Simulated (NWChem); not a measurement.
A series in which one site is exchanged, each optimised at PBE0/def2-SVP with NWChem, gas phase unless a solvent is named. All stand in one matching conformer (torsions within 35°), which need not be the lowest. Some are not confirmed as minima by frequencies. def2 effective core potentials on Cd, Te; no spin-orbit coupling.

A: [NH2][Zn][O]C (CH5NOZn; site = Zn)
B: C[O][Cd][NH2] (CH$_{5}$CdNO; site = Cd)
C: CO[Te]N (CH₅NOTe; site = Te)

Values for A:

- dipole (D), PBE0/def2-SVP: 2.36
- orbital gap (eV), PBE0/def2-SVP: 6.23
- static polarisability, PBE0/def2-SVPD (bohr³): 49.8

### Question
How do these values change for the other members?

### Answer
```json
[
 {"change from A": "dipole (D), PBE0/def2-SVP", "B": "+0.12", "C": "-0.72"},
 {"change from A": "orbital gap (eV), PBE0/def2-SVP", "B": "-0.31", "C": "-1.11"},
 {"change from A": "static polarisability, PBE0/def2-SVPD (bohr³)", "B": "+8.0", "C": "+18.5"}
]
```
